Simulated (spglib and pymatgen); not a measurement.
Space group C2/m (No. 12); a = 8.486 Å, b = 7.561 Å, c = 7.578 Å, α = γ = 90.00°, β = 106.35°

```tsv
atom	site	symmetry	x	y	z
Pr	4i	m	0.3268	0.0000	0.2663
Pr	4i	m	0.1963	0.0000	0.7413
Cd	4g	2	0.0000	0.2264	0.0000
Cu	8j	1	0.1020	0.2357	0.4068
```

Question: List all atoms of the conventional cell.

Answer: 20 atoms, in fractional coordinates:

| atom | x | y | z |
|---|---|---|---|
| Pr | 0.1732 | 0.5000 | 0.7337 |
| Pr | 0.3268 | 0.0000 | 0.2663 |
| Pr | 0.6732 | 0.0000 | 0.7337 |
| Pr | 0.8268 | 0.5000 | 0.2663 |
| Pr | 0.1963 | 0.0000 | 0.7413 |
| Pr | 0.3037 | 0.5000 | 0.2587 |
| Pr | 0.6963 | 0.5000 | 0.7413 |
| Pr | 0.8037 | 0.0000 | 0.2587 |
| Cd | 0.0000 | 0.2264 | 0.0000 |
| Cd | 0.0000 | 0.7736 | 0.0000 |
| Cd | 0.5000 | 0.2736 | 0.0000 |
| Cd | 0.5000 | 0.7264 | 0.0000 |
| Cu | 0.1020 | 0.2357 | 0.4068 |
| Cu | 0.1020 | 0.7643 | 0.4068 |
| Cu | 0.3980 | 0.2643 | 0.5932 |
| Cu | 0.3980 | 0.7357 | 0.5932 |
| Cu | 0.6020 | 0.2643 | 0.4068 |
| Cu | 0.6020 | 0.7357 | 0.4068 |
| Cu | 0.8980 | 0.2357 | 0.5932 |
| Cu | 0.8980 | 0.7643 | 0.5932 |

The structure is the DFT-relaxed one (GGA, GGA+U or r2SCAN) of Materials Project entry mp-861595. Analysis: spglib and pymatgen, 0.01 Å.
